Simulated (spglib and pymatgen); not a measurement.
The cell below is in an arbitrary setting: basis, origin, orientation and order of atoms are not standard.

```yaml
crystal:
  lattice:
    - [-1.27111, 10.71849, -1.58742]
    - [1.60333, -3.83390, 5.94076]
    - [6.73206, -6.27050, -5.86360]
  atoms:
    - { symbol: B, position: [0.38715, 0.70249, 0.89193] }
    - { symbol: B, position: [0.08652, 0.07368, 0.43119] }
    - { symbol: B, position: [0.37544, 0.65152, 0.72011] }
    - { symbol: B, position: [0.63829, 0.54466, 0.98296] }
    - { symbol: B, position: [0.21908, 0.99516, 0.56375] }
    - { symbol: B, position: [0.00800, 0.65152, 0.35267] }
    - { symbol: B, position: [0.45623, 0.18054, 0.80090] }
    - { symbol: B, position: [0.50800, 0.99516, 0.85267] }
    - { symbol: B, position: [0.20737, 0.02271, 0.39193] }
    - { symbol: B, position: [0.58652, 0.73004, 0.93119] }
    - { symbol: B, position: [0.95623, 0.36260, 0.30090] }
    - { symbol: B, position: [0.87544, 0.73004, 0.22011] }
    - { symbol: B, position: [0.70737, 0.02271, 0.89193] }
    - { symbol: B, position: [0.71908, 0.07368, 0.06375] }
    - { symbol: B, position: [0.88715, 0.70249, 0.39193] }
    - { symbol: B, position: [0.13829, 0.36260, 0.48296] }
    - { symbol: Si, position: [0.93279, 0.63366, 0.77746] }
    - { symbol: Si, position: [0.16173, 0.09154, 0.00640] }
    - { symbol: Si, position: [0.43279, 0.86260, 0.27746] }
    - { symbol: Si, position: [0.66173, 0.86260, 0.50640] }
    - { symbol: Tb, position: [0.95192, 0.58644, 0.07275] }
    - { symbol: Tb, position: [0.04726, 0.36260, 0.89193] }
    - { symbol: Tb, position: [0.50424, 0.13876, 0.07275] }
    - { symbol: Tb, position: [0.59028, 0.58644, 0.71111] }
    - { symbol: Tb, position: [0.54726, 0.36260, 0.39193] }
    - { symbol: Tb, position: [0.64260, 0.77712, 0.21111] }
    - { symbol: Tb, position: [0.09028, 0.22480, 0.21111] }
    - { symbol: Tb, position: [0.14260, 0.13876, 0.71111] }
    - { symbol: Tb, position: [0.00424, 0.50040, 0.57275] }
    - { symbol: Tb, position: [0.45192, 0.94808, 0.57275] }
```

Problem. What is the symmetry of this crystal? Give space group, standard cell and sites.

Solution. Tetragonal, point group 4/mmm, Pearson symbol tP30; the primitive cell holds 30 atoms. Sites, in one of the equivalent choices of origin:

Space group P4/mbm (No. 127); a = b = 7.250 Å, c = 8.152 Å, α = β = γ = 90.00°

```json
[
 {"atom": "Tb", "site": "8k", "symmetry": "..m", "x": "0.3192", "y": "0.1808", "z": "0.2238"},
 {"atom": "Tb", "site": "2b", "symmetry": "4/m..", "x": "0.5000", "y": "0.5000", "z": "0.5000"},
 {"atom": "Si", "site": "4h", "symmetry": "m.2m", "x": "0.1145", "y": "0.3855", "z": "0.5000"},
 {"atom": "B", "site": "8i", "symmetry": "m..", "x": "0.0393", "y": "0.1718", "z": "0.0000"},
 {"atom": "B", "site": "4g", "symmetry": "m.2m", "x": "0.0910", "y": "0.4090", "z": "0.0000"},
 {"atom": "B", "site": "4e", "symmetry": "4..", "x": "0.0000", "y": "0.0000", "z": "0.1601"}
]
```

Structure: Materials Project mp-1208405, relaxed with DFT. Worked out with spglib and pymatgen to 0.01 Å.
